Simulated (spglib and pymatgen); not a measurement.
Space group Pnma (No. 62); a = 5.848 Å, b = 3.492 Å, c = 6.838 Å, α = β = γ = 90.00°

```
atom  site  symmetry       x       y       z
----  ----  --------  ------  ------  ------
V       4c       .m.  0.0255  0.2500  0.8368
Ni      4c       .m.  0.1459  0.2500  0.4334
P       4c       .m.  0.2674  0.2500  0.1268
```

### Question
Do the factor-group analysis of the Γ-point phonons.

### Answer
Point group mmm, 12 atoms in the primitive cell, 36 modes. Γ = 6Ag + 3B1g + 6B2g + 3B3g + 3Au + 6B1u + 3B2u + 6B3u. Acoustic: B1u + B2u + B3u. IR active: 5B1u + 2B2u + 5B3u. Raman active: 6Ag + 3B1g + 6B2g + 3B3g. Silent: 3Au. (Labels as in phonopy's character tables, standard setting.)

### Question
State what symmetry allows for the dielectric, piezoelectric and elastic tensors.

### Answer
| Quantity | Value |
|---|---|
| Point group | mmm |
| Centre of inversion | yes |
| Chiral (Sohncke) group | no |
| Spontaneous polarisation | forbidden |
| Dielectric tensor | 3 independent; non-zero ε11, ε22, ε33 |
| Piezoelectric tensor | all zero |
| Elastic tensor | 9 independent; non-zero C11, C12, C13, C22, C23, C33, C44, C55, C66 |

(Cartesian frame: a along x, b in the xy plane; Voigt indices.)

The structure is the DFT-relaxed one (GGA, GGA+U or r2SCAN) of Materials Project entry mp-1103470. (spglib and pymatgen; tolerance 0.01 Å.)
